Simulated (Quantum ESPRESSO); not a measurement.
**Short convergence ladders for Sb (R-3m, 2 atoms in the cell)**

```xyz
2
Lattice="2.1658 -1.2504 3.7755 0.0000 2.5008 3.7755 -2.1658 -1.2504 3.7755" Properties=species:S:1:pos:R:3 pbc="T T T"
Sb     0.0000     0.0000     2.6947
Sb     0.0000     0.0000     8.6816
```

Base method: PBEsol, PSlibrary PAW (PBE) pseudopotentials (plane waves; Quantum ESPRESSO).

Base settings: ecutwfc = 30 Ry; ecutrho = 180 Ry; occupations = smearing; smearing = fd; degauss = 0.0073499 Ry; input_dft = pbesol; potentials = {Sb: Sb.pbe-n-kjpaw_psl.1.0.0.UPF}; K_POINTS = automatic 9 9 9 0 0 0; conv_thr = 1e-11 Ry.

**The width of Gaussian smearing**

In this ladder: smearing = gauss; K_POINTS = automatic 15 15 15 0 0 0.

Narrow widths need finer meshes than wide ones, so the last steps can hold mesh noise.

```tsv
degauss	free energy less the last step's (meV/atom)	energy extrapolated to zero width less the last step's (meV/atom)
0.073499 Ry	-85.34	22.66
0.036749 Ry	-13.57	5.19
0.02205 Ry	-3.24	1.23
0.0147 Ry	-1.08	0.28
0.0073499 Ry	-0.17	0.02
0.0036749 Ry	0.00	0.00
```

Widest degauss that holds the energy extrapolated to zero width within 0.5 meV/atom of the last step, with all finer ones: 0.0147 Ry; the step before is off by 1.2 meV/atom.

Widest degauss that holds the free energy within 1 meV/atom of the last step, with all finer ones: 0.0073499 Ry; the step before is off by 1.1 meV/atom.

**The width of cold smearing**

In this ladder: smearing = cold; K_POINTS = automatic 15 15 15 0 0 0.

Narrow widths need finer meshes than wide ones, so the last steps can hold mesh noise.

| degauss | free energy less the last step's (meV/atom) |
|---|---|
| 0.036749 Ry | 5.65 |
| 0.02205 Ry | 1.40 |
| 0.0147 Ry | 0.27 |
| 0.0073499 Ry | 0.01 |
| 0.0036749 Ry | 0.00 |

Widest degauss that holds the free energy within 5 meV/atom of the last step, with all finer ones: 0.02205 Ry; the step before is off by 5.7 meV/atom.

On the base run: the starting cell has typed, rounded lattice constants, without a prior relaxation at this level. Its lattice was rescaled by up to half a per cent. One atom was moved a little off its site on purpose.
